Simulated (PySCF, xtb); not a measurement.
SiBr3, SMILES Br[Si](Br)Br, multiplicity 2.

Harmonic wavenumbers (cm⁻¹) from GFN2-xTB (xtb 6.7.1) at its own minimum, in rising order: 78, 79, 128, 300, 407, 407.

Problem. What does PySCF with r2SCAN-D4/def2-SVP give at its own minimum? (An estimate is asked for; the answer gives what the named calculation found.)

Solution. 99, 99, 157, 341, 467, 467. Paired by order, the mean absolute difference is 38 cm⁻¹ and the zero-point energies are 2.0 and 2.3 kcal/mol.
